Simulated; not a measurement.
Breaking the Mg1–I3 bond in FIMg (SMILES [F][Mg][I]) (multiplicity 1 held, fragments rigid). Energies count from the point at 2.532 Å.
Geometry at that point (charge 0, multiplicity 1):
```json
[
 {"atom": "Mg", "x (Å)": "0.0000", "y (Å)": "0.0000", "z (Å)": "-1.6006"},
 {"atom": "F", "x (Å)": "0.0000", "y (Å)": "0.0000", "z (Å)": "-3.3514"},
 {"atom": "I", "x (Å)": "0.0000", "y (Å)": "0.0000", "z (Å)": "0.9315"}
]
```

R- and RO- levels are restricted; in cc, def2 and unpolarised 6-31G sets they are followed outwards from rest. Unrestricted levels (U-) break spin symmetry where that is lower. Active spaces are followed from a long bond inwards. Levels need not reach the same state.

Frozen-core correlation. Filled d and f shells under p-block atoms count as core.

Run with an electronic-structure code. Values without a source in brackets are computed. In def2 rows elements past Kr take small-core potentials, without spin–orbit coupling.

Energies in kJ/mol.

```json
[
 {"R (Å)": "2.026", "R-r2SCAN/def2-TZVPPD": "208", "R-B3LYP/def2-TZVPPD": "210", "U-wB97X-V/def2-TZVPPD": "206", "U-MP2/def2-TZVPPD": "227", "R-CCSD(T)/def2-TZVPPD": "227", "FIC-MRCISD+Q on CASSCF(6,4)/def2-TZVPPD": "226"},
 {"R (Å)": "2.279", "R-r2SCAN/def2-TZVPPD": "36", "R-B3LYP/def2-TZVPPD": "38", "U-wB97X-V/def2-TZVPPD": "35", "U-MP2/def2-TZVPPD": "43", "R-CCSD(T)/def2-TZVPPD": "43", "FIC-MRCISD+Q on CASSCF(6,4)/def2-TZVPPD": "43"},
 {"R (Å)": "2.532", "R-r2SCAN/def2-TZVPPD": "0", "R-B3LYP/def2-TZVPPD": "0", "U-wB97X-V/def2-TZVPPD": "0", "U-MP2/def2-TZVPPD": "0", "R-CCSD(T)/def2-TZVPPD": "0", "FIC-MRCISD+Q on CASSCF(6,4)/def2-TZVPPD": "0"},
 {"R (Å)": "2.785", "R-r2SCAN/def2-TZVPPD": "22", "R-B3LYP/def2-TZVPPD": "20", "U-wB97X-V/def2-TZVPPD": "24", "U-MP2/def2-TZVPPD": "?", "R-CCSD(T)/def2-TZVPPD": "18", "FIC-MRCISD+Q on CASSCF(6,4)/def2-TZVPPD": "18"},
 {"R (Å)": "3.039", "R-r2SCAN/def2-TZVPPD": "66", "R-B3LYP/def2-TZVPPD": "62", "U-wB97X-V/def2-TZVPPD": "70", "U-MP2/def2-TZVPPD": "?", "R-CCSD(T)/def2-TZVPPD": "60", "FIC-MRCISD+Q on CASSCF(6,4)/def2-TZVPPD": "61"},
 {"R (Å)": "3.418", "R-r2SCAN/def2-TZVPPD": "140", "R-B3LYP/def2-TZVPPD": "135", "U-wB97X-V/def2-TZVPPD": "151", "U-MP2/def2-TZVPPD": "138", "R-CCSD(T)/def2-TZVPPD": "135", "FIC-MRCISD+Q on CASSCF(6,4)/def2-TZVPPD": "136"},
 {"R (Å)": "3.798", "R-r2SCAN/def2-TZVPPD": "208", "R-B3LYP/def2-TZVPPD": "200", "U-wB97X-V/def2-TZVPPD": "225", "U-MP2/def2-TZVPPD": "?", "R-CCSD(T)/def2-TZVPPD": "204", "FIC-MRCISD+Q on CASSCF(6,4)/def2-TZVPPD": "206"},
 {"R (Å)": "4.431", "R-r2SCAN/def2-TZVPPD": "292", "R-B3LYP/def2-TZVPPD": "281", "U-wB97X-V/def2-TZVPPD": "316", "U-MP2/def2-TZVPPD": "323", "R-CCSD(T)/def2-TZVPPD": "288", "FIC-MRCISD+Q on CASSCF(6,4)/def2-TZVPPD": "290"},
 {"R (Å)": "5.064", "R-r2SCAN/def2-TZVPPD": "345", "R-B3LYP/def2-TZVPPD": "333", "U-wB97X-V/def2-TZVPPD": "348", "U-MP2/def2-TZVPPD": "342", "R-CCSD(T)/def2-TZVPPD": "323", "FIC-MRCISD+Q on CASSCF(6,4)/def2-TZVPPD": "327"},
 {"R (Å)": "5.824", "R-r2SCAN/def2-TZVPPD": "379", "R-B3LYP/def2-TZVPPD": "367", "U-wB97X-V/def2-TZVPPD": "357", "U-MP2/def2-TZVPPD": "347", "R-CCSD(T)/def2-TZVPPD": "289", "FIC-MRCISD+Q on CASSCF(6,4)/def2-TZVPPD": "338"},
 {"R (Å)": "6.837", "R-r2SCAN/def2-TZVPPD": "399", "R-B3LYP/def2-TZVPPD": "390", "U-wB97X-V/def2-TZVPPD": "358", "U-MP2/def2-TZVPPD": "348", "R-CCSD(T)/def2-TZVPPD": "225", "FIC-MRCISD+Q on CASSCF(6,4)/def2-TZVPPD": "340"},
 {"R (Å)": "8.103", "R-r2SCAN/def2-TZVPPD": "409", "R-B3LYP/def2-TZVPPD": "403", "U-wB97X-V/def2-TZVPPD": "358", "U-MP2/def2-TZVPPD": "348", "R-CCSD(T)/def2-TZVPPD": "206", "FIC-MRCISD+Q on CASSCF(6,4)/def2-TZVPPD": "341"}
]
```

### Question
Complete the blanks.

### Answer

- 3.798, U-MP2/def2-TZVPPD: 240
- 2.785, U-MP2/def2-TZVPPD: 19
- 3.039, U-MP2/def2-TZVPPD: 62

Doubts at one or more of the structures used: a restricted determinant that unrestricted orbitals would lower (R-r2SCAN/def2-TZVPPD, R-B3LYP/def2-TZVPPD, R-CCSD(T)/def2-TZVPPD); a spin-contaminated determinant (U-wB97X-V/def2-TZVPPD, U-MP2/def2-TZVPPD); other coupled-cluster roots lie near (R-CCSD(T)/def2-TZVPPD); T1 above 0.05 (R-CCSD(T)/def2-TZVPPD); active orbitals that take no part (FIC-MRCISD+Q on CASSCF(6,4)/def2-TZVPPD).
